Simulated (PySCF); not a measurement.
A structure optimised at PBE-D3(BJ)/def2-SVP, used in a PySCF frequency run:

```xyz
13

C     -2.4804     0.4938    -0.3960
Si    -1.0161    -0.1723     0.5808
C      0.5591     0.0048    -0.5362
F      0.6004     1.3224    -1.0060
C      1.8185    -0.3190     0.2282
O      2.0967    -1.4251     0.6467
H     -2.2397     1.5072    -0.7745
H     -2.7081    -0.1566    -1.2643
H     -3.3875     0.5603     0.2372
H     -0.7703     0.6451     1.8186
H     -1.1651    -1.6201     0.9503
H      0.4651    -0.6948    -1.3998
H      2.4701     0.5931     0.4057
```

**Question.** Write its SMILES and formula.

**Answer.** C[SiH2][C@@H](F)C=O, C3H7FOSi

**Question.** What are its rotational constants (standard atomic weights)?

**Answer.** 4.5436, 1.7772, 1.3675 GHz
